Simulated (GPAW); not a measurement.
# Full monolayers on Al(100): dipole and work function

One adsorbate to each surface atom of Al(100). How do the overlayers move the work function, and does the slab's dipole account for it?

Set-up. GPAW 26.7.0, plane waves with PAW setups, PBE; 4 layers of Al at the tabulated lattice constant, the lower ones held, adsorbate and upper ones relaxed in a 1×1 cell of 8.201 Å², a dipole layer in the vacuum. The dipole counts positive along the outward normal of the covered face; e/ε0 = 180.95 V Å.

What came out, but for one run:

| adsorbate | height (Å) | dipole (e Å) | bare face (eV) | covered face (eV) |
| --- | --- | --- | --- | --- |
| Si | 1.90 | −0.0163 | 4.29 | 4.65 |
| Cl | 1.63 | −0.0096 | 4.07 | 4.29 |
| H | 1.09 | 0.0036 | 4.20 | 4.12 |
| Mg | 2.23 | 0.0212 | 4.30 | 3.84 |
| Li | 2.35 | 0.0275 | 4.33 | 3.73 |
| C | −0.11 | 0.0443 | 4.15 | 3.17 |
| O | 0.58 | 0.0222 | 4.40 | ? |

**Question.** What is the work function of the face covered with O?

A: A layer of dipoles p on area A makes a potential step of −e p/(ε0 A), so the covered face lies below the bare one by 180.95 × 0.0222 / 8.201 = 0.49 eV, which gives 4.40 − 0.49 = 3.91 eV; the run gives 3.92 eV. Over the whole set the covered face runs from 4.65 eV (Si) to 3.17 eV (C), while the bare lower face stays between 4.07 and 4.40 eV. Among the 7 single atoms electronegativity alone doesn't order the step (r = 0.13). The agreement is built in: with a dipole layer the step equals the dipole term up to numerical noise, so it checks the arithmetic, not the physics. O and C move the work function against the sign that electronegativity suggests: at a full monolayer the height of the layer and the charge pushed back into the metal count as much as the charge that the atom draws.

**Limits.** One starting site was tried for each adsorbate, and a full monolayer is often more than a real surface holds. 4 layers are thin, so the bare face feels the overlayer. No run was spin-polarised, so magnetic states weren't tested.

Wall times in the study that this comes from, which may hold more runs than are used here (GPAW, PBE, 5 atoms, k-mesh 11×11), on shared hosts:

| run | formula | cutoff | hardware | wall time |
| --- | --- | --- | --- | --- |
| relaxation | Al4Cl | 400 eV | 1 thread of Arm Neoverse V2 | 4.7 min |
| whole script | Al4Cl | 400 eV | 1 thread of Arm Neoverse V2 | 27 s |
| relaxation | Al4Si | 400 eV | 1 thread of Arm Neoverse N1 | 8.5 min |
| whole script | Al4Si | 400 eV | 1 thread of Arm Neoverse N1 | 38 s |
| relaxation | Al4H | 500 eV | 1 thread of Arm Neoverse V2 | 6.4 min |
| whole script | Al4H | 500 eV | 1 thread of Arm Neoverse V2 | 35 s |
| relaxation | LiAl4 | 400 eV | 1 thread of Arm Neoverse N1 | 21 min |
| whole script | LiAl4 | 400 eV | 1 thread of Arm Neoverse N1 | 1.9 min |
| relaxation | Al4O | 500 eV | 1 thread of Arm Neoverse V1 | 9.2 min |
| whole script | Al4O | 500 eV | 1 thread of Arm Neoverse V1 | 31 s |
| relaxation | Al4C | 500 eV | 1 thread of Arm Neoverse V1 | 7.5 min |
| whole script | Al4C | 500 eV | 1 thread of Arm Neoverse V1 | 39 s |
| relaxation | MgAl4 | 400 eV | 1 thread of Arm Neoverse V1 | 7.9 min |
| whole script | MgAl4 | 400 eV | 1 thread of Arm Neoverse V1 | 35 s |
